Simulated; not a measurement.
Species: sum formula BNH (charge +1, singlet). 
Coordinates optimised at B3LYP-D3(BJ)/def2-TZVP:
```
N
B 1 1.1994
H 1 1.0104 2 180.00
```
Charge +1, spin multiplicity 1.

Total electronic energies in hartree. Correlated levels leave the core frozen unless marked. No spin-orbit coupling. No relativistic terms. CBS(X,Y): correlation extrapolated as X^-3; Hartree-Fock from the larger set (for Q and 5 zeta extrapolated as (X+1)exp(-9√X)).

The Hartree-Fock reference is unstable (checked in the largest basis), which strains HF and MP2. 

```csv
level,program,energy (Eh)
HF/def2-SVPD,unnamed code,-79.16466
PBE0/def2-TZVPD,unnamed code,?
PBE0/def2-QZVPP,unnamed code,-79.61190
CAM-B3LYP-D4/def2-TZVPD,unnamed code + dftd4,-79.66646
RPA@PBE/cc-pVTZ,unnamed code,-79.67080
MP2/6-31G*,unnamed code,-79.44324
"RI-MP2/CBS(aug-cc-pVTZ,aug-cc-pVQZ)",unnamed code,-79.5573
SCS-MP2/def2-SVP,unnamed code,-79.38723
SCS-MP2/aug-cc-pVTZ,unnamed code,-79.52148
SCS-MP2/cc-pVQZ,unnamed code,-79.54318
SCS-MP2/def2-QZVPP,unnamed code,-79.54314
CCSD/def2-SVPD,unnamed code,-79.40743
CCSD(T)/def2-QZVPP,unnamed code,-79.55984
"CCSD(T)/CBS(def2-TZVPPD,def2-QZVPPD)",unnamed code,-79.5715
"CCSD(T)/CBS(cc-pVQZ,cc-pV5Z)",unnamed code,-79.5719
```

### Question
What belongs in the gaps?

### Answer

- PBE0/def2-TZVPD, energy (Eh): -79.60677
